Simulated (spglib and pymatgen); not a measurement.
## Ba$_{2}$H$_{6}$Os in Fm-3m

Space group Fm-3m (No. 225); a = 8.092 Å, b = 8.092 Å, c = 8.092 Å, α = 90.00°, β = 90.00°, γ = 90.00°

| atom | site | symmetry | x | y | z |
|---|---|---|---|---|---|
| Ba | 8c | -43m | 0.2500 | 0.2500 | 0.2500 |
| H | 24e | 4m.m | 0.0000 | 0.0000 | 0.2141 |
| Os | 4a | m-3m | 0.0000 | 0.0000 | 0.0000 |

Task: Generate every atomic position in the conventional cell.

Result: 36 atoms, in fractional coordinates:

| atom | x | y | z |
|---|---|---|---|
| Ba | 0.2500 | 0.2500 | 0.2500 |
| Ba | 0.2500 | 0.2500 | 0.7500 |
| Ba | 0.2500 | 0.7500 | 0.2500 |
| Ba | 0.2500 | 0.7500 | 0.7500 |
| Ba | 0.7500 | 0.2500 | 0.2500 |
| Ba | 0.7500 | 0.2500 | 0.7500 |
| Ba | 0.7500 | 0.7500 | 0.2500 |
| Ba | 0.7500 | 0.7500 | 0.7500 |
| H | 0.0000 | 0.0000 | 0.2141 |
| H | 0.0000 | 0.0000 | 0.7859 |
| H | 0.0000 | 0.2141 | 0.0000 |
| H | 0.0000 | 0.2859 | 0.5000 |
| H | 0.0000 | 0.5000 | 0.2859 |
| H | 0.0000 | 0.5000 | 0.7141 |
| H | 0.0000 | 0.7141 | 0.5000 |
| H | 0.0000 | 0.7859 | 0.0000 |
| H | 0.2141 | 0.0000 | 0.0000 |
| H | 0.2141 | 0.5000 | 0.5000 |
| H | 0.2859 | 0.0000 | 0.5000 |
| H | 0.2859 | 0.5000 | 0.0000 |
| H | 0.5000 | 0.0000 | 0.2859 |
| H | 0.5000 | 0.0000 | 0.7141 |
| H | 0.5000 | 0.2141 | 0.5000 |
| H | 0.5000 | 0.2859 | 0.0000 |
| H | 0.5000 | 0.5000 | 0.2141 |
| H | 0.5000 | 0.5000 | 0.7859 |
| H | 0.5000 | 0.7141 | 0.0000 |
| H | 0.5000 | 0.7859 | 0.5000 |
| H | 0.7141 | 0.0000 | 0.5000 |
| H | 0.7141 | 0.5000 | 0.0000 |
| H | 0.7859 | 0.0000 | 0.0000 |
| H | 0.7859 | 0.5000 | 0.5000 |
| Os | 0.0000 | 0.0000 | 0.0000 |
| Os | 0.0000 | 0.5000 | 0.5000 |
| Os | 0.5000 | 0.0000 | 0.5000 |
| Os | 0.5000 | 0.5000 | 0.0000 |

Structure: Materials Project mp-697044, relaxed with DFT. Worked out with spglib and pymatgen to 0.01 Å.
